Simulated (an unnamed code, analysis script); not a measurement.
Computed results, one entry a study.

NaFeAs: non-collinear orders. Symmetry: P4/nmm, No. 129, tetragonal system. The conventional cell has a = 3.877 Å, b = 3.877 Å, c = 7.322 Å, α = 90.00°, β = 90.00°, γ = 90.00°. Na has 5 As at 2.94 to 3.14 Å and 4 Fe at 3.26 Å nearest. Nearest to Fe lie 4 As at 2.49 Å and 4 Fe at 2.74 Å and 4 Na at 3.26 Å. Nearest to As lie 4 Fe at 2.49 Å and 5 Na at 2.94 to 3.14 Å. Farther neighbours are not listed. The calculation used PBE, PAW set soft_2; spinors, patterns of moment directions started one by one (and 2 further levels or steps) in the unnamed code and analysis script 1, with cutoff 420 eV, 6×6×5 k-mesh, Fermi-Dirac occupations, smearing width 0.05 eV, patterns started 4 in one of its runs. The lowest state found is antiferromagnetic. The mean cosine between nearest magnetic neighbours there is 0.0, the net moment of the lowest state is 0 μB a cell and the mean moment in the lowest state is 2.35 μB. The lowest state found is antiferromagnetic, reached from the start «collinear +-+-», 88.6 meV a magnetic atom under the next one (ferromagnetic). 3 of the 4 converged starts end within 0.1 meV of the lowest. In doubt: warnings of the run leave room for a lower electronic state (unnamed code), so energies may not be the lowest and differences between runs may mislead. Without spin–orbit coupling only the angles between moments count. Only the listed patterns were tried.

Measured cost of this study's runs, whether or not they are used above (unnamed code, NaFeAs, 12 atoms, cutoff 420 eV), on shared hosts:

| run | level | k-mesh | hardware | runs | wall time |
| --- | --- | --- | --- | --- | --- |
| SCF | PBE, spin-polarised | 4×4×4 | 2 threads of Arm Neoverse V2 | 1 | 41 s |
| SCF, from a saved state | PBE, spin-polarised | 7×7×6 | 4 threads of Arm Neoverse V2 | 1 | 29 s |
| SCF | PBE, noncollinear | 6×6×5 | 2 threads of Arm Neoverse V2 | 4 | 5.2 to 27 min each |

Each time is that of one step. Some steps read the files of earlier runs, which need not all be listed here.

[Hosts, paths, dates, database ids (printed as entryN), source tags and the programs' standing remarks are cut or masked in the printed files.]
